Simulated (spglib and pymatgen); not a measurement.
Simulated powder pattern, Fe Kα, λ = 1.93735 Å (kinematic, ideal powder, no thermal factors, no anomalous dispersion; the 14 strongest lines at most, above 1 %, up to 2θ = 90°):

```json
[
 {"2θ (°)": "23.41", "I/Imax (%)": "1.5"},
 {"2θ (°)": "33.34", "I/Imax (%)": "1.4"},
 {"2θ (°)": "41.14", "I/Imax (%)": "100"},
 {"2θ (°)": "47.87", "I/Imax (%)": "50"},
 {"2θ (°)": "70.02", "I/Imax (%)": "35"},
 {"2θ (°)": "84.56", "I/Imax (%)": "44"},
 {"2θ (°)": "89.29", "I/Imax (%)": "13"}
]
```

Task: To which candidate does the pattern belong?
(A) PmN, Fm-3m (No. 225), a = b = c = 5.0981 Å, α = β = γ = 90.00°
(B) TlI, Cmcm (No. 63), a = 4.6755 Å, b = 13.0882 Å, c = 5.2437 Å, α = β = γ = 90.00°
(C) PmTl3, Pm-3m (No. 221), a = b = c = 4.7754 Å, α = β = γ = 90.00°
(D) TlCl, Fm-3m (No. 225), a = b = c = 6.4391 Å, α = β = γ = 90.00°

Result: C, PmTl3, Pm-3m (No. 221), a = b = c = 4.7754 Å, α = β = γ = 90.00°

Other candidates: TlCl, DFT-relaxed, Materials Project mp-569639; TlI, DFT-relaxed, Materials Project mp-22858; PmN, DFT-relaxed, Materials Project mp-1018160.

The structure is the DFT-relaxed one (GGA, GGA+U or r2SCAN) of Materials Project entry mp-862970. (spglib and pymatgen; tolerance 0.01 Å.)
